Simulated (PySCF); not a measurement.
Gas-phase reaction: 5 GeH2Cl2 + 2 GeHCl = 4 GeCl3 + 3 GeH4

Method: PySCF energies (xtb for GFN2) plus ideal-gas RRHO corrections (1 bar). † marks an energy on the PBE0/def2-TZVP geometry and frequencies; other levels use their own. CCSD(T) freezes the core. 6-31G* has spherical d functions here. Open shells (unrestricted): GeCl3 (multiplicity 2); the rest are closed-shell singlets. GFN2 has no spin-polarisation term. B3LYP is the form with VWN-RPA correlation. Ge: all electrons, no relativistic terms. GeHCl, GeCl3: computed as isolated molecules; such fragments, hydroxides, amides, oligomers or adducts are transient or little studied in the gas. CCSD(T) isn't extrapolated to the basis-set limit. The harmonic model lacks anharmonicity and excited electronic states, which grow with temperature; levels with a mode under 35 cm⁻¹ are left out.

ΔH° and ΔS° at 298 K: B3LYP/6-31G* 205 kJ, -31 J/K; BLYP/def2-TZVP† 185 kJ, -37 J/K; CCSD(T)/def2-SVP† 231 kJ, -37 J/K; GFN2-xTB 270 kJ, -12 J/K.

Task: With the heat capacities included, give log10 K (1 bar) at 500, 1200, 1400, 1600, 1800 K from B3LYP/6-31G*, BLYP/def2-TZVP†, CCSD(T)/def2-SVP†, GFN2-xTB.

Result: 
| T (K) | B3LYP/6-31G* | BLYP/def2-TZVP† | CCSD(T)/def2-SVP† | GFN2-xTB |
|---|---|---|---|---|
| 500 | -23.0 | -21.2 | -26.0 | -28.9 |
| 1200 | -10.4 | -9.8 | -11.8 | -12.6 |
| 1400 | -9.1 | -8.7 | -10.4 | -10.9 |
| 1600 | -8.1 | -7.8 | -9.3 | -9.7 |
| 1800 | -7.4 | -7.1 | -8.5 | -8.8 |
